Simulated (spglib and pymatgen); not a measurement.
```cif
data_O44Sm8Te16
_chemical_formula_sum 'Sm8 Te16 O44'
_space_group_name_H-M_alt 'C2/c'
_space_group_IT_number 15
_space_group_name_Hall '-C 2yc'
_cell_length_a 12.53646
_cell_length_b 5.19424
_cell_length_c 16.25885
_cell_angle_alpha 90.000
_cell_angle_beta 105.619
_cell_angle_gamma 90.000
loop_
_atom_site_label
_atom_site_type_symbol
_atom_site_symmetry_multiplicity
_atom_site_Wyckoff_symbol
_atom_site_fract_x
_atom_site_fract_y
_atom_site_fract_z
_atom_site_occupancy
Sm1 Sm 8 f 0.11810 0.24660 0.03700 1
Te1 Te 8 f 0.12960 0.21920 0.37270 1
Te2 Te 8 f 0.37940 0.27710 0.29950 1
O1 O 4 e 0.00000 0.65130 0.25000 1
O2 O 8 f 0.07180 0.38310 0.45380 1
O3 O 8 f 0.14660 0.44680 0.16980 1
O4 O 8 f 0.24770 0.06690 0.62750 1
O5 O 8 f 0.02450 0.08900 0.59870 1
O6 O 8 f 0.29230 0.45890 0.05570 1
```

### Question
Treat the ions as point charges Sm +3, Te +4, O -2: what are the Madelung potentials and the lattice sum per formula unit?

### Answer
Ewald energy -645.18 eV per Sm2Te4O11 (-62250 kJ/mol). Potentials: Sm (8f) -36.19 V, Te (8f at 0.130, 0.219, 0.373) -39.41 V, Te (8f at 0.379, 0.277, 0.299) -36.40 V, O (4e) 28.71 V, O (8f at 0.072, 0.383, 0.454) 17.26 V, O (8f at 0.147, 0.447, 0.170) 23.93 V, O (8f at 0.248, 0.067, 0.628) 22.25 V, O (8f at 0.024, 0.089, 0.599) 20.80 V, O (8f at 0.292, 0.459, 0.056) 18.10 V (zero of potential: the cell average). This is the point-charge term alone, without repulsion, polarisation or covalency.

Coordinates from mp-3073 of the Materials Project (computed, not measured). Analysis: spglib and pymatgen, 0.01 Å.
